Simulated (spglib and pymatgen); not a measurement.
Total pair distribution g(r) of the ideal crystal, all pairs weighted alike, broadened by a Gaussian of σ = 0.08 Å:

| r (Å) | g(r) |
|---|---|
| 1.6 | 0.00 |
| 1.7 | 0.01 |
| 1.8 | 0.18 |
| 1.9 | 1.08 |
| 2.0 | 1.38 |
| 2.1 | 0.48 |
| 2.2 | 0.76 |
| 2.3 | 1.88 |
| 2.4 | 2.18 |
| 2.5 | 1.12 |
| 2.6 | 1.09 |
| 2.7 | 1.46 |
| 2.8 | 1.26 |
| 2.9 | 1.48 |
| 3.0 | 1.16 |
| 3.1 | 0.68 |
| 3.2 | 0.69 |
| 3.3 | 0.73 |
| 3.4 | 0.75 |
| 3.5 | 0.48 |
| 3.6 | 0.47 |
| 3.7 | 1.13 |
| 3.8 | 1.29 |
| 3.9 | 0.84 |
| 4.0 | 0.87 |
| 4.1 | 1.12 |
| 4.2 | 1.25 |
| 4.3 | 1.27 |
| 4.4 | 1.18 |
| 4.5 | 1.33 |
| 4.6 | 1.70 |
| 4.7 | 1.54 |
| 4.8 | 0.84 |
| 4.9 | 0.65 |
| 5.0 | 0.61 |
| 5.1 | 0.55 |
| 5.2 | 0.53 |
| 5.3 | 0.60 |
| 5.4 | 1.01 |
| 5.5 | 1.08 |
| 5.6 | 0.85 |
| 5.7 | 1.12 |
| 5.8 | 1.34 |
| 5.9 | 1.11 |
| 6.0 | 0.87 |

Problem. Pick the candidate that matches the pair distribution.
(A) Sm(BO2)3, C2/c (No. 15), a = 9.7113 Å, b = 8.0554 Å, c = 6.2715 Å, α = γ = 90.00°, β = 126.23°
(B) SmCoO3, Pnma (No. 62), a = 5.3801 Å, b = 7.4923 Å, c = 5.2555 Å, α = β = γ = 90.00°
(C) Sm3OsO7, Cmcm (No. 63), a = 10.7650 Å, b = 7.3966 Å, c = 7.4891 Å, α = β = γ = 90.00°
(D) Sm(BOs)4, P4₂/n, origin choice 1 (No. 86), a = b = 7.5944 Å, c = 4.0188 Å, α = β = γ = 90.00°

Solution. C, Sm3OsO7, Cmcm (No. 63), a = 10.7650 Å, b = 7.3966 Å, c = 7.4891 Å, α = β = γ = 90.00°

Other candidates: Sm(BO2)3, DFT-relaxed, Materials Project mp-11709; SmCoO3, DFT-relaxed, Materials Project mp-20016; Sm(BOs)4, DFT-relaxed, Materials Project mp-1189226.

Structure: Materials Project mp-5447, relaxed with DFT. By spglib and pymatgen, symprec 0.01 Å.
